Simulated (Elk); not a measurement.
# MnI: energy against a fixed spin moment

How stiff is the moment of MnI, and are there other minima?

Calculated with Elk 11.2.3 (patched build); LDA (Perdew-Wang); all-electron APW+lo, Dirac cores, scalar-relativistic bands.

Most raw output is cut from this account.

## 1. The structure

Symmetry: F-43m, No. 216, cubic system. The conventional cell has a = 6.169 Å, b = 6.169 Å, c = 6.169 Å, α = 90.00°, β = 90.00°, γ = 90.00°. Mn has 4 I at 2.67 Å nearest. I has 4 Mn at 2.67 Å nearest. invented: CuI (F-43m) with Mn for Cu. Farther neighbours and most contacts between anions are not listed.

The cell is a made-up one and need not be a known phase.

## 2. Unconstrained state

The free run shows where the moment settles by itself and gives the state from which the held runs start.

The last three numbers of an atom's line are a seed field in its sphere. It points against the wanted moment and shrinks by the factor reducebf each loop.

The input, elk.in:

```
tasks
  0

xctype
  3

rgkmax
  7.0

nempty
  14

swidth
  0.003

reducebf
  0.6

epsengy
  1e-05

maxscl
  120

lmaxi
  3

spinpol
  .true.

sppath
  './'

avec
  0.00000000000 5.82917014649 5.82917014649
  5.82917014649 0.00000000000 5.82917014649
  5.82917014649 5.82917014649 0.00000000000

atoms
  2
  'Mn.in'
  1
  0.2500000000 0.2500000000 0.2500000000   0.000000 0.000000 -0.675000
  'I.in'
  1
  0.0000000000 0.0000000000 0.0000000000   0.000000 0.000000 0.000000

ngridk
  6 6 6
```

Started as:

```console
$ OMP_NUM_THREADS=2 elk
```

Elapsed: 36 s, on 2 threads of Arm Neoverse V1, shared host; peak memory 0.11 GiB; 71 s of CPU time.

Read from the output:

- density of states at the Fermi level: 2.932 states/eV/cell
- moment between the spheres: 0.2503 μB
- magnetization: 4.009 μB
- final state: ferromagnetic
- largest moment: 3.698 μB

After 18 cycles the largest moment stands at 3.70 μB.

## 3. Moment fixed at 3.608 μB

Holding the total moment away from its free value maps the energy around and beyond the minimum.

A uniform field is adjusted until the total moment meets the target; the run goes on from the state before.

Changes to elk.in since step 2:

```diff
@@ -1,3 +1,3 @@
 tasks
-  0
+  1
 
@@ -30,2 +30,11 @@
 
+fsmtype
+  1
+
+momfix
+  0.000000 0.000000 3.608000
+
+taufsm
+  0.005
+
 sppath
@@ -42,3 +51,3 @@
   1
-  0.2500000000 0.2500000000 0.2500000000   0.000000 0.000000 -0.675000
+  0.2500000000 0.2500000000 0.2500000000   0.000000 0.000000 -0.000675
   'I.in'
```

Started as:

```console
$ OMP_NUM_THREADS=2 elk
```

It took 81 s on 2 threads; peak memory 0.11 GiB; 2.6 min of CPU time.

This step gave:

- magnetization: 3.608 μB

It lies 159 meV a cell above the free run.

## 4. Moment fixed at 2.706 μB

Changes to elk.in since step 3:

```diff
@@ -34,3 +34,3 @@
 momfix
-  0.000000 0.000000 3.608000
+  0.000000 0.000000 2.706000
```

Started as:

```console
$ OMP_NUM_THREADS=2 elk
```

The job ended after 2.9 min (2 threads; peak memory 0.12 GiB).

This step gave:

* magnetization: 2.706 μB

It lies 608 meV a cell above the free run.

## 5. Moment fixed at 5.413 μB

Changes to elk.in since step 4:

```diff
@@ -34,3 +34,3 @@
 momfix
-  0.000000 0.000000 2.706000
+  0.000000 0.000000 5.413000
```

Started as:

```console
$ OMP_NUM_THREADS=2 elk
```

Wall time 87 s (2 threads); peak memory 0.1 GiB; 2.8 min of CPU time.

Numbers from this step:

```yaml
magnetization: 5.413 μB
```

It lies 1242 meV a cell above the free run.

## 6. Moment fixed at 1.804 μB

Changes to elk.in since step 5:

```diff
@@ -34,3 +34,3 @@
 momfix
-  0.000000 0.000000 5.413000
+  0.000000 0.000000 1.804000
```

Started as:

```console
$ OMP_NUM_THREADS=2 elk
```

Wall time 3.9 min (2 threads); peak memory 0.12 GiB.

The run stopped without converging, so none of its numbers is a property of the system.

More loops from the saved state are the next try.

After 120 loops the RMS change of the potential stands at 2e-06 Ha, and it does not fall steadily.

## 7. E(M)

In all 7 moments were held (0, 0.902, 1.804, 2.706, 3.608, 4.51, 5.413 μB), each run going on from a saved state. The curve holds those that converged and the free run; sizes are given without sign.

Table of energy over the lowest by total spin moment:

```csv
total spin moment (μB a cell),energy over the lowest (meV a cell)
2.71,608
3.61,159
4.01,0
4.51,303
5.41,1242
```

Slope dE/dM read from the holding field against total spin moment:

```
total spin moment (μB a cell)  slope dE/dM read from the holding field (meV/μB)
                         2.71                                              -472
                         3.61                                              -486
                         4.51                                               865
                         5.41                                              1273
```

## 8. Results

```
moment of the free run     : 4.01 μB a cell
moment of the lowest point : 4.01 μB a cell
```

The curve is lowest at 4.01 μB a cell and has risen by 1242 meV at 5.41 μB. 3 of 7 held runs did not converge (1.804, 0.902, 0 μB), so the curve is unknown there and other minima can't be ruled out. The field's energy is not in the curve.

[Logs and program files are shortened in this print: banners, set-up blocks, solver, clock and traceback lines can be left out without a mark of their own.]

[Logs are printed without paths, hosts, clocks, repeated set-up lines and the standing remarks that a program may print on its own settings, such as how far it seeks lower states.]

[Hosts, paths, dates, database ids (printed as entryN), source tags and the programs' standing remarks are cut or masked in the printed files.]

[Where a cell is said to come from a database of computed structures, the database is the Materials Project.]
